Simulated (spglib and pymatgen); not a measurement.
Space group Pbam (No. 55); a = 7.7172 Å, b = 14.9365 Å, c = 4.4388 Å, α = β = γ = 90.00°

| atom | site | symmetry | x | y | z |
|---|---|---|---|---|---|
| La | 4h | ..m | 0.2508 | 0.4647 | 0.5000 |
| La | 4h | ..m | 0.1121 | 0.2169 | 0.5000 |
| In | 4g | ..m | 0.4353 | 0.1238 | 0.0000 |
| Si | 4g | ..m | 0.0511 | 0.0760 | 0.0000 |
| Si | 4g | ..m | 0.3213 | 0.3166 | 0.0000 |

Q: Expand the sites to the full conventional cell.

A: 20 atoms, in fractional coordinates:

| atom | x | y | z |
|---|---|---|---|
| La | 0.2492 | 0.9647 | 0.5000 |
| La | 0.2508 | 0.4647 | 0.5000 |
| La | 0.7492 | 0.5353 | 0.5000 |
| La | 0.7508 | 0.0353 | 0.5000 |
| La | 0.1121 | 0.2169 | 0.5000 |
| La | 0.3879 | 0.7169 | 0.5000 |
| La | 0.6121 | 0.2831 | 0.5000 |
| La | 0.8879 | 0.7831 | 0.5000 |
| In | 0.0647 | 0.6238 | 0.0000 |
| In | 0.4353 | 0.1238 | 0.0000 |
| In | 0.5647 | 0.8762 | 0.0000 |
| In | 0.9353 | 0.3762 | 0.0000 |
| Si | 0.0511 | 0.0760 | 0.0000 |
| Si | 0.4489 | 0.5760 | 0.0000 |
| Si | 0.5511 | 0.4240 | 0.0000 |
| Si | 0.9489 | 0.9240 | 0.0000 |
| Si | 0.1787 | 0.8166 | 0.0000 |
| Si | 0.3213 | 0.3166 | 0.0000 |
| Si | 0.6787 | 0.6834 | 0.0000 |
| Si | 0.8213 | 0.1834 | 0.0000 |

The structure is the DFT-relaxed one (GGA, GGA+U or r2SCAN) of Materials Project entry mp-1105259. By spglib and pymatgen, symprec 0.01 Å.
